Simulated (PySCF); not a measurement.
Gas-phase reaction: CH3SiHCl2 = SiH + CH + 2 H + 2 Cl

Energies from PySCF (xtb for GFN2), thermal terms from the rigid-rotor harmonic-oscillator model, ideal gas at 1 bar. † marks an energy on the PBE0/def2-TZVP geometry and frequencies; other levels use their own. 6-31G* has spherical d functions here. Open shells (unrestricted): SiH (multiplicity 2, electronic degeneracy 4), CH (multiplicity 2, electronic degeneracy 4), H (multiplicity 2), Cl (multiplicity 2, electronic degeneracy 6); the rest are closed-shell singlets. GFN2 has no spin-polarisation term. Spin-orbit splitting is ignored; it lowers the true energy and changes the entropy of SiH, CH, Cl. B3LYP is the form with VWN-RPA correlation. The harmonic model lacks anharmonicity and excited electronic states, which grow with temperature; levels with a mode under 35 cm⁻¹ are left out. Internal rotation in CH3SiHCl2 is treated as a harmonic vibration of one conformer, which makes the entropy rough. Warning, spin contamination: CH (BLYP/def2-TZVP†, PBE/def2-SVP, PBE0/def2-QZVP†).

ΔH° and ΔS° at 298 K: B3LYP/6-31G* 1956 kJ, 617 J/K; BLYP/def2-TZVP† 1940 kJ, 618 J/K; GFN2-xTB 2155 kJ, 608 J/K; PBE/def2-SVP 2041 kJ, 616 J/K; PBE0/def2-QZVP† 2037 kJ, 618 J/K.

### Question
With the heat capacities included, give log10 K (1 bar) at 500, 600, 800, 1000, 1800 K from B3LYP/6-31G*, BLYP/def2-TZVP†, GFN2-xTB, PBE/def2-SVP, PBE0/def2-QZVP†.

### Answer
```tsv
T (K)	B3LYP/6-31G*	BLYP/def2-TZVP†	GFN2-xTB	PBE/def2-SVP	PBE0/def2-QZVP†
500	-171.8	-170.1	-193.1	-180.8	-180.3
600	-137.6	-136.2	-155.4	-145.1	-144.7
800	-94.8	-93.7	-108.3	-100.5	-100.1
1000	-69.1	-68.2	-80.0	-73.7	-73.3
1800	-23.4	-22.9	-29.7	-26.0	-25.8
```
